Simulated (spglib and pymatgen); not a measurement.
Ta$_{4}$CoNi: a form to analyse

This cell was written in a non-standard basis with a shifted origin.

```
Ta4CoNi
1.0
    2.52001    -4.16366    -1.07895
   -3.46237     5.44723     5.80283
   -2.93794    -3.65923     1.68201
Co Ni Ta
1 1 4
Direct
  0.98615   0.63941   0.32176
  0.98615   0.13941   0.32176
  0.98615   0.72923   0.82176
  0.30651   0.54959   0.50140
  0.66579   0.22923   0.14212
  0.98615   0.04959   0.82176
```

### Question
What is the symmetry of this crystal? Give space group, standard cell and sites.

### Answer
Tetragonal, point group 422, Pearson symbol tI12; the primitive cell holds 6 atoms. Sites, in one of the equivalent choices of origin:

Space group I422 (No. 97); a = 6.1373 Å, b = 6.1373 Å, c = 4.9060 Å, α = 90.00°, β = 90.00°, γ = 90.00°

| atom | site | symmetry | x | y | z |
|---|---|---|---|---|---|
| Ta | 8j | ..2 | 0.1602 | 0.3398 | 0.2500 |
| Co | 2b | 422 | 0.0000 | 0.0000 | 0.5000 |
| Ni | 2a | 422 | 0.0000 | 0.0000 | 0.0000 |

Structure: Materials Project mp-1217989, relaxed with DFT. (spglib and pymatgen; tolerance 0.01 Å.)
